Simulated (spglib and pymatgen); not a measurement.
# Tm$_{2}$CdPd$_{2}$ structure problem

Space group P4/mbm (No. 127); a = 7.6865 Å, b = 7.6865 Å, c = 3.5670 Å, α = 90.00°, β = 90.00°, γ = 90.00°

```tsv
atom	site	symmetry	x	y	z
Tm	4h	m.2m	0.1689	0.3311	0.5000
Cd	2a	4/m..	0.0000	0.0000	0.0000
Pd	4g	m.2m	0.3690	0.1310	0.0000
```

Task: Which reflections appear in the electron diffraction pattern down [010]?

Result: one of each Friedel pair, out to 0.96 1/Å (kinematic intensities, thin crystal, no double diffraction; above 0.5 % of the strongest):

| hkl | g (1/Å) | d (Å) | I (%) |
|---|---|---|---|
| 200 | 0.260 | 3.843 | 1.8 |
| 001 | 0.280 | 3.567 | 1.4 |
| 201 | 0.382 | 2.614 | 28 |
| 2 0 -1 | 0.382 | 2.614 | 28 |
| 400 | 0.520 | 1.922 | 16 |
| 002 | 0.561 | 1.784 | 100 |
| 402 | 0.765 | 1.307 | 7.9 |
| 4 0 -2 | 0.765 | 1.307 | 7.9 |
| 600 | 0.781 | 1.281 | 27 |
| 601 | 0.829 | 1.206 | 1.7 |
| 6 0 -1 | 0.829 | 1.206 | 1.7 |
| 203 | 0.880 | 1.136 | 6.4 |
| 2 0 -3 | 0.880 | 1.136 | 6.4 |
| 602 | 0.961 | 1.040 | 17 |
| 6 0 -2 | 0.961 | 1.040 | 17 |

Coordinates from mp-1207238 of the Materials Project (computed, not measured). Worked out with spglib and pymatgen to 0.01 Å.
